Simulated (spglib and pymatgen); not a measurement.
**Ca(GeRu)2: one structure**

A powder of Ca(GeRu)₂ is tetragonal.

Simulated powder pattern, Cu Kα, λ = 1.54184 Å (kinematic, ideal powder, no thermal factors, no anomalous dispersion; the 18 strongest lines at most, above 1 %, up to 2θ = 90°):

```
2θ (°)  I/Imax (%)
------  ----------
17.79           81
22.69           18
34.22           52
34.79          100
42.43           84
46.35           27
47.34           74
50.54          8.2
55.60           25
61.56           27
63.99           26
64.63          9.6
68.06          6.4
72.35          5.4
72.69           21
76.44          6.4
81.14           30
87.63          6.5
```

Q: Assign Miller indices and find the cell.

A: Centring I, a = 4.2611 Å, b = 4.2611 Å, c = 9.9688 Å, α = 90.00°, β = 90.00°, γ = 90.00°. Lines: 17.79° (002), 22.69° (101), 34.22° (103), 34.79° (112), 42.43° (200), 46.35° (202), 47.34° (114), 50.54° (105), 55.60° (213), 61.56° (220), 63.99° (116), 64.63° (222), 68.06° (215), 72.35° (303), 72.69° (312), 76.44° (008), 81.14° (314), 87.63° (323). The structure behind the pattern has space group I4/mmm (No. 139); the lines alone need not fix it.

Coordinates from mp-19791 of the Materials Project (computed, not measured). Worked out with spglib and pymatgen to 0.01 Å.
